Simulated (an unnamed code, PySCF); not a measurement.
The pair A = CHN (SMILES C#N) (first 3 atoms), B = AsH3 (SMILES [AsH3]); geometry from B3LYP-D3(BJ)/def2-TZVP.
(charge 0, multiplicity 1):
```xyz
7

C      0.680     0.214    -0.396
N      1.235     0.015     0.586
H      0.160     0.400    -1.309
As    -0.106    -0.081     3.709
H      1.117     0.822     3.797
H      0.749    -1.332     3.574
H     -0.186    -0.224     5.229
```

Rows in 6-31G* carry no dispersion term and start afresh at each structure (6-31G* with six Cartesian d functions); the Pople sets are all-electron and without relativity.

The values were computed with the unnamed code (Gaussian orbitals); PySCF for 6-31G* rows. Values without a source in brackets are computed.

Total energies (hartree), monomers frozen at their geometry in the pair:

```tsv
structure	HF/6-31G*	HF/aug-cc-pVDZ	B3LYP/def2-TZVPPD
AB	-2328.5051711	-2328.7885686	-2331.1769418
A in the pair's basis	-92.8753957	-92.8881593	-93.4650111
B in the pair's basis	-2235.6298004	-2235.9004677	-2237.7117817
A	-92.8746622	-92.8880627	-93.4649561
B	-2235.6297704	-2235.9002344	-2237.7116987
```

Q: Work out the interaction energy without and with the counterpoise correction, and the superposition error, for each level.

A: 
E(AB) − E(A) − E(B), times 627.509 kcal/mol, with the monomers in their own basis and then in the pair's basis:
- HF/6-31G*: -0.46 uncorrected, 0.02 corrected; the monomers gain 0.48 kcal/mol from borrowed functions
- HF/aug-cc-pVDZ: -0.17 uncorrected, 0.04 corrected; the monomers gain 0.21 kcal/mol from borrowed functions
- B3LYP/def2-TZVPPD: -0.18 uncorrected, -0.09 corrected; the monomers gain 0.09 kcal/mol from borrowed functions

The unnamed code is a program for electronic structure.
